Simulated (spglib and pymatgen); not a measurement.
```cif
data_Ga3P3S3Zn3
_chemical_formula_sum 'Zn3 Ga3 P3 S3'
_space_group_name_H-M_alt 'R3m :H'
_space_group_IT_number 160
_space_group_name_Hall 'R 3 -2"'
_cell_length_a 3.87783
_cell_length_b 3.87783
_cell_length_c 19.01182
_cell_angle_alpha 90.000
_cell_angle_beta 90.000
_cell_angle_gamma 120.000
loop_
_atom_site_label
_atom_site_type_symbol
_atom_site_symmetry_multiplicity
_atom_site_Wyckoff_symbol
_atom_site_fract_x
_atom_site_fract_y
_atom_site_fract_z
_atom_site_occupancy
Zn1 Zn 3 a 0.00000 0.00000 0.00150 1
Ga1 Ga 3 a 0.00000 0.00000 0.49886 1
P1 P 3 a 0.00000 0.00000 0.12593 1
S1 S 3 a 0.00000 0.00000 0.62369 1
```

Q: Describe the stacking of atomic layers parallel to (001) and the surface mesh of an ideal cut.

A: Surface mesh 3.878 Å × 3.878 Å, angle 120.0°, area 13.02 Å². The stacking repeats (up to a lateral shift) every 6.337 Å. Layers (atoms within 0.1 Å grouped), per mesh:

```tsv
layer	height (Å)	atoms	gap to next (Å)
1	0.00	S	0.85
2	0.85	Zn	2.37
3	3.21	P	0.75
4	3.96	Ga	2.37
```

The structure is the DFT-relaxed one (GGA, GGA+U or r2SCAN) of Materials Project entry mp-1215443. Worked out with spglib and pymatgen to 0.01 Å.
